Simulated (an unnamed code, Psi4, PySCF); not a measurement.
HCl$_{5}$Si$_{2}$, charge -1, doublet, at a GFN2-xTB geometry (a state made from the parent by changing its charge; the spin is typed, not shown lowest) (in this run its highest filled SCF level lies above zero, so its values depend strongly on the basis, on diffuse functions most of all). Base run: PBE/STO-3G (PySCF).

Geometry (Å):
```xyz
8

Cl     2.0037    -1.9828     0.4023
Si     1.4585    -0.2380    -0.6029
Cl     2.5226     1.2664     0.3750
Si    -0.7157     0.1155     0.1376
Cl    -2.3639     0.3913     1.6325
Cl    -1.1992     1.8468    -0.9760
Cl    -1.7173    -1.3971    -0.9487
H      2.4207    -0.4012    -1.7325
```
Charge -1, spin multiplicity 2.
Orbitals are unrestricted.
All else is at PySCF's defaults.

The same geometry, method and basis name were run in the unnamed code and Psi4 and PySCF, at each program's defaults and at the settings that a row names. The base is PySCF at its defaults. Differences at the defaults can come from grids, fitting, cores and function types together.

```json
[
 {"code and settings": "PySCF, defaults (exact integrals, its default grid, spherical functions)", "ΔE vs base (mEh)": "0.000", "basis functions": "64", "E (Eh)": "-2847.69374", "SCF cycles": "10"},
 {"code and settings": "Psi4, defaults (density fitting with its default set, its default grid, spherical functions)", "ΔE vs base (mEh)": "-5.528", "basis functions": "64", "E (Eh)": "-2847.69927", "SCF cycles": "9"},
 {"code and settings": "unnamed code, defaults (factorised integrals, its default grid, spherical functions)", "ΔE vs base (mEh)": "-0.001", "basis functions": "64", "E (Eh)": "-2847.69374", "SCF cycles": "-"},
 {"code and settings": "PySCF, density fitting with def2-universal-jkfit", "ΔE vs base (mEh)": "-5.539", "basis functions": "64", "E (Eh)": "-2847.69928", "SCF cycles": "10"},
 {"code and settings": "PySCF, fine grid", "ΔE vs base (mEh)": "0.006", "basis functions": "64", "E (Eh)": "-2847.69373", "SCF cycles": "10"},
 {"code and settings": "Psi4, exact integrals, spherical functions, fine grid", "ΔE vs base (mEh)": "-0.002", "basis functions": "64", "E (Eh)": "-2847.69374", "SCF cycles": "12"},
 {"code and settings": "unnamed code, high accuracy", "ΔE vs base (mEh)": "0.001", "basis functions": "64", "E (Eh)": "-2847.69374", "SCF cycles": "-"}
]
```

Open shells are given as the SCF converged; they aren't shown to be the lowest states, and a large step between rows can be another state.
